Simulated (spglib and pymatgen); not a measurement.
A powder of La2InCu2 is tetragonal.

Simulated powder pattern, Fe Kα, λ = 1.93735 Å (kinematic, ideal powder, no thermal factors, no anomalous dispersion; the 18 strongest lines at most, above 1 %, up to 2θ = 90°):

| 2θ (°) | I/Imax (%) |
|---|---|
| 32.05 | 13 |
| 35.11 | 8.7 |
| 40.79 | 72 |
| 40.88 | 20 |
| 43.40 | 100 |
| 45.96 | 45 |
| 52.87 | 10 |
| 58.94 | 18 |
| 61.20 | 16 |
| 63.18 | 3.5 |
| 67.03 | 3.2 |
| 68.68 | 3.3 |
| 68.85 | 16 |
| 70.72 | 17 |
| 74.21 | 7.2 |
| 77.81 | 20 |
| 83.13 | 5.5 |
| 85.05 | 18 |

Problem. Assign Miller indices and find the cell.

Solution. Centring P, a = 7.8458 Å, b = 7.8458 Å, c = 3.9383 Å, α = 90.00°, β = 90.00°, γ = 90.00°. Lines: 32.05° (210), 35.11° (111), 40.79° (201), 40.88° (220), 43.40° (211), 45.96° (310), 52.87° (320), 58.94° (002), 61.20° (410), 63.18° (330), 67.03° (420), 68.68° (212), 68.85° (411), 70.72° (331), 74.21° (222), 77.81° (312), 83.13° (322), 85.05° (511). The structure behind the pattern has space group P4/mbm (No. 127); the lines alone need not fix it.

The structure is the DFT-relaxed one (GGA, GGA+U or r2SCAN) of Materials Project entry mp-574369. By spglib and pymatgen, symprec 0.01 Å.
